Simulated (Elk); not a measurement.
Worked example: self-consistent single point of Lu (P-1, 2 atoms in the cell) in Elk.

Level of theory: Elk 10.2.4 with PBE, all-electron FP-LAPW, Elk's shipped species files, APW+lo basis with extra local orbitals.

The change in words: atoms moved at random. Reference geometry:
```yaml
crystal:
  lattice:
    - [1.75000, -3.03109, 0.00000]
    - [1.75000, 3.03109, 0.00000]
    - [0.00000, 0.00000, 5.55000]
  atoms:
    - { symbol: Lu, position: [0.33333, 0.66667, 0.25000] }
    - { symbol: Lu, position: [0.66667, 0.33333, 0.75000] }
```

Reference input (self-consistent single point, DFT, PBE, all-electron FP-LAPW, Elk's shipped species files, APW+lo basis with extra local orbitals): xctype = 20; rgkmax = 7.5; stype = 0; swidth = 0.00734986 Ha; ngridk = 10 10 6; tforce = true; gmaxvr = 18 1/bohr; lmaxapw = 10; lmaxo = 8; nxlo = 2; lorbcnd = true; lradstp = 2. This run's input differs from it in these lines:

```diff
@@ -46,3 +46,3 @@
 scale
-  6.614041433
+  6.614041531
 
@@ -51,3 +51,3 @@
     0.5000000000    0.8660254038    0.0000000000
-    0.0000000000    0.0000000000    1.5857142866
+    0.0000000000    0.0000000000    1.5857142630
 
@@ -57,4 +57,4 @@
   2
-  0.3333333333  0.6666666667  0.2500000000    0.0 0.0 0.0
-  0.6666666667  0.3333333333  0.7500000000    0.0 0.0 0.0
+  0.3270000000  0.6583570000  0.2532680000    0.0 0.0 0.0
+  0.6730000000  0.3416430000  0.7467320000    0.0 0.0 0.0
```

Output (repeated stretches shortened):

```
│ Self-consistent loop started │
│ Loop number : 1 │
 total energy                :     -29155.4708199
│ Loop number : 2 │
 total energy                :     -29156.0262288
RMS change in Kohn-Sham potential (target) :   0.1133051123     (  0.1000000000E-05)
Absolute change in total energy (target)   :   0.5554089021     (  0.1000000000E-03)
│ Loop number : 3 │
 total energy                :     -29156.4394608
RMS change in Kohn-Sham potential (target) :   0.1088448883     (  0.1000000000E-05)
Absolute change in total energy (target)   :   0.5520842370     (  0.1000000000E-03)
│ Loop number : 4 │
   [... lines left out ...]
Absolute change in total energy (target)   :   0.6226357509E-03 (  0.1000000000E-03)
│ Loop number : 15 │
 total energy                :     -29162.3521544
RMS change in Kohn-Sham potential (target) :   0.9122236785E-07 (  0.1000000000E-05)
Absolute change in total energy (target)   :   0.1668439654E-03 (  0.1000000000E-03)
│ Loop number : 16 │
 total energy                :     -29162.3521664
RMS change in Kohn-Sham potential (target) :   0.5388542170E-07 (  0.1000000000E-05)
Absolute change in total energy (target)   :   0.5377417619E-04 (  0.1000000000E-03)
Convergence targets achieved

│ Loop number : 17 │

Energies :
 Fermi                       :     0.234428644019
 total energy                :     -29162.3521723

Density of states at Fermi energy :    97.25729212
 (states/Hartree/unit cell)

Estimated indirect band gap :   0.3342573554E-03
 from k-point    194 to k-point     25
Estimated direct band gap   :   0.6894162914E-02
 at k-point    209

Charges :
 core                        :    92.00000000
 valence                     :    50.00000000
 interstitial                :    3.603269745
 muffin-tins (core leakage)
  species :    1 (Lu)
   atom    1                 :    69.19836513     (  0.6332565263E-06)
   atom    2                 :    69.19836513     (  0.6332565263E-06)
 total in muffin-tins        :    138.3967303
 total calculated charge     :    141.9999433
   [... lines left out ...]
   total force               :     0.00142573    0.00030653   -0.00295467
   total magnitude           :     0.00329496
  atom :    2
   Hellmann-Feynman          :    -0.00988564   -0.00221615    0.04851772
   IBS                       :     0.00845990    0.00190963   -0.04556305
   total force               :    -0.00142573   -0.00030653    0.00295467
   total magnitude           :     0.00329496
```

The run converged in 17 iterations. The count includes the last loop, which Elk runs after its targets are met. Against the reference run the total energy goes up by 2.5 meV/atom.

The starting cell has typed, rounded lattice constants, without a prior relaxation at this level. For this run, on top of that: atoms moved at random. Spin-orbit coupling is off. Values depend on the basis (sphere radii, cutoffs, local orbitals), which need not be converged. The log's line on a gap gives a spacing of levels on this mesh, which the program prints for metals too.

Cost on one core of a shared machine: roughly 7 min.
